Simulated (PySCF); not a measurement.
Gas-phase reaction: SnCl₃ + Cl = SnCl₄

Energies from PySCF (xtb for GFN2), thermal terms from the rigid-rotor harmonic-oscillator model, ideal gas at 1 bar. † marks an energy on the PBE0/def2-TZVP geometry and frequencies; other levels use their own. MP2 and CCSD(T) freeze the core. Open shells (unrestricted): SnCl₃ (multiplicity 2), Cl (multiplicity 2); the rest are closed-shell singlets. GFN2 has no spin-polarisation term. Spin-orbit splitting is ignored; it lowers the true energy and changes the entropy of Cl. B3LYP is the form with VWN-RPA correlation. Sn: scalar-relativistic def2 core potential, no spin-orbit coupling. SnCl₃: computed as isolated molecules; such fragments, hydroxides, amides, oligomers or adducts are transient or little studied in the gas. MP2 isn't extrapolated to the basis-set limit. CCSD(T) isn't extrapolated to the basis-set limit.

| level | ΔH°(298 K), kJ |
|---|---|
| B3LYP/def2-TZVP† | -310 |
| CCSD(T)/def2-SVP† | -325 |
| GFN2-xTB | -226 |
| HF/def2-TZVP† | ? |
| MP2/def2-SVP† | -343 |
| MP2/def2-TZVPP† | -367 |
| PBE/def2-SVP | ? |
| PBE0/def2-SVP† | ? |
| r2SCAN/def2-TZVP† | -337 |
| ωB97M-V/def2-TZVP† | ? |
| ωB97X-V/def2-TZVP† | -356 |

### Question
What belongs in the gaps?

### Answer

- HF/def2-TZVP†, ΔH°(298 K), kJ: -251
- PBE/def2-SVP, ΔH°(298 K), kJ: -326
- PBE0/def2-SVP†, ΔH°(298 K), kJ: -328
- ωB97M-V/def2-TZVP†, ΔH°(298 K), kJ: -352
